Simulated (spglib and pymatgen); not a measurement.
Space group I4/mcm (No. 140); a = 9.658 Å, b = 9.658 Å, c = 15.971 Å, α = 90.00°, β = 90.00°, γ = 90.00°

| atom | site | symmetry | x | y | z |
|---|---|---|---|---|---|
| Cs | 8h | m.2m | 0.1571 | 0.3429 | 0.0000 |
| Cs | 4a | 422 | 0.0000 | 0.0000 | 0.2500 |
| Cd | 4b | -42m | 0.0000 | 0.5000 | 0.2500 |
| Br | 16l | ..m | 0.3491 | 0.1509 | 0.1506 |
| Br | 4c | 4/m.. | 0.0000 | 0.0000 | 0.0000 |

Question: How many optical modes are there at Γ, of which symmetry, and which show in IR and Raman spectra?

Answer: Point group 4/mmm, 18 atoms in the primitive cell, 54 modes. Γ = 3A1g + 3A2g + 2B1g + 4B2g + 6Eg + 2A1u + 6A2u + 3B1u + B2u + 9Eu. Acoustic: A2u + Eu. IR active: 5A2u + 8Eu. Raman active: 3A1g + 2B1g + 4B2g + 6Eg. Silent: 3A2g + 2A1u + 3B1u + B2u. (Labels as in phonopy's character tables, standard setting.)

The structure is the DFT-relaxed one (GGA, GGA+U or r2SCAN) of Materials Project entry mp-1188465. By spglib and pymatgen, symprec 0.01 Å.
